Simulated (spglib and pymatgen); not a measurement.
## In$_{7}$Te$_{10}$: one structure

```cif
data_In42Te60
_chemical_formula_sum 'In42 Te60'
_space_group_name_H-M_alt 'R32 :H'
_space_group_IT_number 155
_space_group_name_Hall 'R 3 2"'
_cell_length_a 15.24744
_cell_length_b 15.24744
_cell_length_c 19.21892
_cell_angle_alpha 90.000
_cell_angle_beta 90.000
_cell_angle_gamma 120.000
loop_
_atom_site_label
_atom_site_type_symbol
_atom_site_symmetry_multiplicity
_atom_site_Wyckoff_symbol
_atom_site_fract_x
_atom_site_fract_y
_atom_site_fract_z
_atom_site_occupancy
In1 In 18 f 0.25020 0.33590 0.08430 1
In2 In 18 f 0.19457 0.11253 0.22953 1
In3 In 6 c 0.00000 0.00000 0.42703 1
Te1 Te 18 f 0.56550 0.03100 0.10400 1
Te2 Te 9 d 0.16805 0.16805 0.00000 1
Te3 Te 18 f 0.19247 0.04943 0.36993 1
Te4 Te 9 e 0.59355 0.59355 0.50000 1
Te5 Te 6 c 0.00000 0.00000 0.16613 1
```

Q: List the strongest reflections for Co Kα radiation (λ = 1.79026 Å).

A: Simulated powder pattern, Co Kα, λ = 1.79026 Å (kinematic, ideal powder, no thermal factors, no anomalous dispersion; the 30 strongest lines at most, above 1 %, up to 2θ = 90°):

| 2θ (°) | d (Å) | I/Imax (%) | hkl |
|---|---|---|---|
| 13.23 | 7.770 | 9.5 | (0 1 -1 2) |
| 13.49 | 7.624 | 34 | (1 1 -2 0) |
| 23.32 | 4.429 | 32 | (1 2 -3 2) |
| 28.07 | 3.691 | 54 | (0 1 -1 5) |
| 28.57 | 3.628 | 24 | (3 0 -3 3)+(0 3 -3 3) |
| 28.81 | 3.598 | 100 | (1 3 -4 1) |
| 29.97 | 3.461 | 36 | (2 1 -3 4) |
| 30.33 | 3.422 | 13 | (3 1 -4 2) |
| 31.72 | 3.276 | 28 | (2 2 -4 3) |
| 31.94 | 3.254 | 24 | (4 0 -4 1) |
| 35.29 | 2.953 | 26 | (1 1 -2 6) |
| 35.80 | 2.913 | 14 | (1 3 -4 4) |
| 36.10 | 2.889 | 8.5 | (2 3 -5 2) |
| 36.20 | 2.881 | 9.9 | (4 1 -5 0) |
| 40.44 | 2.590 | 9.1 | (3 0 -3 6)+(0 3 -3 6) |
| 41.25 | 2.541 | 8.8 | (3 3 -6 0) |
| 42.82 | 2.452 | 8.2 | (2 2 -4 6) |
| 43.51 | 2.415 | 22 | (4 2 -6 2) |
| 48.09 | 2.197 | 22 | (1 3 -4 7) |
| 48.85 | 2.165 | 11 | (1 2 -3 8) |
| 49.40 | 2.142 | 20 | (1 4 -5 6)+(4 1 -5 6) |
| 50.01 | 2.117 | 22 | (3 4 -7 2) |
| 50.09 | 2.114 | 42 | (5 2 -7 0) |
| 52.65 | 2.018 | 16 | (1 5 -6 5) |
| 52.93 | 2.009 | 34 | (3 1 -4 8) |
| 52.95 | 2.008 | 20 | (2 5 -7 3)+(5 2 -7 3) |
| 53.10 | 2.003 | 8.9 | (1 6 -7 1) |
| 53.44 | 1.991 | 11 | (3 3 -6 6) |
| 88.63 | 1.281 | 9.2 | (6 4 -10 8)+(0 0 0 15) |
| 89.04 | 1.277 | 9.2 | (5 2 -7 12)+(2 5 -7 12) |

Structure: Materials Project mp-669311, relaxed with DFT. (spglib and pymatgen; tolerance 0.01 Å.)
